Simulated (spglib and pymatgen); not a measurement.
Space group C2/m (No. 12); a = 13.1404 Å, b = 2.9245 Å, c = 5.9017 Å, α = 90.00°, β = 103.35°, γ = 90.00°

```tsv
atom	site	symmetry	x	y	z
Li	2d	2/m	0.0000	0.5000	0.5000
Li	4i	m	0.1643	0.0000	0.8343
Fe	4i	m	0.1669	0.0000	0.3279
Ni	2b	2/m	0.0000	0.5000	0.0000
O	4i	m	0.1646	0.5000	0.0970
O	4i	m	0.3302	0.0000	0.4305
O	4i	m	0.0045	0.0000	0.2338
```

### Question
What layers does a cut along (001) meet, and what is the surface unit cell?

### Answer
Surface mesh 2.924 Å × 6.731 Å, angle 102.5°, area 19.21 Å². The stacking repeats (up to a lateral shift) every 5.742 Å. Layers (atoms within 0.1 Å grouped), per mesh:

| layer | height (Å) | atoms | gap to next (Å) |
|---|---|---|---|
| 1 | 0.00 | O | 0.40 |
| 2 | 0.40 | Li | 0.40 |
| 3 | 0.80 | O | 0.59 |
| 4 | 1.39 | Fe | 0.54 |
| 5 | 1.93 | O | 0.39 |
| 6 | 2.32 | Li | 0.39 |
| 7 | 2.71 | O | 0.56 |
| 8 | 3.27 | Ni | 0.56 |
| 9 | 3.83 | O | 0.39 |
| 10 | 4.22 | Li | 0.39 |
| 11 | 4.61 | O | 0.54 |
| 12 | 5.15 | Fe | 0.59 |

Structure: Materials Project mp-757135, relaxed with DFT. (spglib and pymatgen; tolerance 0.01 Å.)
